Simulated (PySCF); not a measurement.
Gas-phase reaction: TeF6 + O2 = TeO2 + 6 F

Computed with PySCF and rigid-rotor harmonic-oscillator thermochemistry at 1 bar. † marks an energy on the PBE0/def2-TZVP geometry and frequencies; other levels use their own. Open shells (unrestricted): O2 (multiplicity 3), F (multiplicity 2); the rest are closed-shell singlets. Spin-orbit splitting is ignored; it lowers the true energy and changes the entropy of F. Te: scalar-relativistic def2 core potential, no spin-orbit coupling.

PBE/def2-SVP gives ΔH°(298 K) = 1897 kJ.

Problem. What do ωB97M-V/def2-TZVP†, PBE0/def2-QZVP†, PBE0/def2-TZVP give?

Solution. ωB97M-V/def2-TZVP†: 1825 kJ; PBE0/def2-QZVP†: 1808 kJ; PBE0/def2-TZVP: 1784 kJ. For scale, ΔH°(298 K) is 1897 kJ at this level, 1825 kJ at ωB97M-V/def2-TZVP†, and runs from 1134 to 2317 kJ over the 17 levels computed († marks an energy on the PBE0/def2-TZVP geometry).
